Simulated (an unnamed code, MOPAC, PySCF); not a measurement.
Energy landscape of H2Si, triplet (an excited state: the ground state is a singlet): symmetric bend, bond length relaxed. Scanned: H-Si-H angle. Other coordinates (Si-H bond length) were minimised at PBE0/def2-TZVP.

- UKS-B3LYP/LANL2DZ = unrestricted B3LYP/LANL2DZ, with its core potentials past Ne (PySCF 2.14.0)
- NEVPT2/def2-TZVP = SC NEVPT2 on CASSCF(6,6)/def2-TZVP, frozen core in the unnamed code
- PM6, unrestricted, heats of formation (MOPAC)

Energies in kJ/mol, each method relative to its own lowest point.

```json
[
 {"a / °": "171.83", "UKS-B3LYP/LANL2DZ": "75.0", "NEVPT2/def2-TZVP": "89.1", "PM6": "76.8"},
 {"a / °": "163.82", "UKS-B3LYP/LANL2DZ": "62.8", "NEVPT2/def2-TZVP": "71.3", "PM6": "?"},
 {"a / °": "154.91", "UKS-B3LYP/LANL2DZ": "44.9", "NEVPT2/def2-TZVP": "48.8", "PM6": "36.4"},
 {"a / °": "149.69", "UKS-B3LYP/LANL2DZ": "34.2", "NEVPT2/def2-TZVP": "36.7", "PM6": "?"},
 {"a / °": "141.39", "UKS-B3LYP/LANL2DZ": "19.2", "NEVPT2/def2-TZVP": "20.3", "PM6": "?"},
 {"a / °": "130.80", "UKS-B3LYP/LANL2DZ": "5.5", "NEVPT2/def2-TZVP": "6.0", "PM6": "?"},
 {"a / °": "123.31", "UKS-B3LYP/LANL2DZ": "0.6", "NEVPT2/def2-TZVP": "0.8", "PM6": "0.0"},
 {"a / °": "117", "UKS-B3LYP/LANL2DZ": "0.0", "NEVPT2/def2-TZVP": "0.0", "PM6": "?"},
 {"a / °": "107.94", "UKS-B3LYP/LANL2DZ": "5.3", "NEVPT2/def2-TZVP": "4.9", "PM6": "5.8"},
 {"a / °": "98.18", "UKS-B3LYP/LANL2DZ": "20.3", "NEVPT2/def2-TZVP": "19.4", "PM6": "20.0"},
 {"a / °": "91.89", "UKS-B3LYP/LANL2DZ": "35.7", "NEVPT2/def2-TZVP": "34.4", "PM6": "34.0"},
 {"a / °": "82.58", "UKS-B3LYP/LANL2DZ": "67.8", "NEVPT2/def2-TZVP": "65.2", "PM6": "62.3"},
 {"a / °": "76.43", "UKS-B3LYP/LANL2DZ": "95.8", "NEVPT2/def2-TZVP": "92.0", "PM6": "—"},
 {"a / °": "68.78", "UKS-B3LYP/LANL2DZ": "139.0", "NEVPT2/def2-TZVP": "133.1", "PM6": "—"}
]
```

### Question
Complete the blanks.

### Answer

- 163.82, PM6: 56.0
- 149.69, PM6: 26.7
- 141.39, PM6: 14.0
- 130.80, PM6: 3.4
- 117, PM6: 0.2

Dashes: no converged value, or the column stops at the first point that the program doubted or that broke a chosen test of continuity, which isn't proof of a fault.

The scan ran from 180.0 to 60.0; beyond the range shown the relaxed coordinates jump or full CI changes its symmetry label.
